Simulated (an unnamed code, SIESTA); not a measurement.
Code comparison for CuGaSe2 (I-42d, 8 atoms in the cell)

Self-consistent single point.

```
CELL_PARAMETERS angstrom
     -2.77667     2.77667     5.45435
      2.77667    -2.77667     5.45435
      2.77667     2.77667    -5.45435
ATOMIC_POSITIONS crystal
  Ga 0.50000 0.50000 0.00000
  Ga 0.25000 0.75000 0.50000
  Cu 0.00000 0.00000 0.00000
  Cu 0.75000 0.25000 0.50000
  Se 0.87500 0.87500 0.50000
  Se 0.12500 0.62500 0.00000
  Se 0.37500 0.37500 0.50000
  Se 0.62500 0.12500 0.00000
```

Shared settings, as the unnamed code writes them: kpoints.mp_grid.grid = 3 3 3; magnetization.spin_orbit = true; scf.occupations.method = fermi_dirac; scf.occupations.width = 0.0007 Ry. Potentials and cutoffs stand in the table.

```csv
code,model,pressure (GPa),largest force (eV/Å),gap on the mesh (eV),cutoff
SIESTA,"GGA PBE with spin-orbit coupling, numerical atomic orbitals DZP, PseudoDojo PBE fully relativistic norm-conserving potentials (rewritten from UPF to PSML)",–,0.556,0.467,grid 400 Ry
unnamed code,"PBE with spin-orbit coupling, default PAW files",5.47,0.407,0.346,default
```

Size of the force on each atom (eV/Å): Sizes of forces hide their directions.

```
code      Ga1    Ga2    Cu3    Cu4    Se5    Se6    Se7    Se8
------  -----  -----  -----  -----  -----  -----  -----  -----
SIESTA  0.004  0.004  0.003  0.003  0.556  0.551  0.551  0.556
unnamed  0.000  0.000  0.000  0.000  0.407  0.407  0.407  0.407
```

A dash marks a value that a program does not give, or that is left out as unsure.

Gaps are read on the mesh.

The spread over the programs that give each value: largest force within 0.149 eV/Å; gap on the mesh within 0.121 eV.

SIESTA uses small atom-centred bases, whose incompleteness enters pressures, forces and empty levels differently from a plane-wave cutoff.

The starting cell has typed, rounded lattice constants, without a prior relaxation at this level. Its lattice was rescaled by a random factor within 2.5 % of one.

Keys are those of the unnamed code.
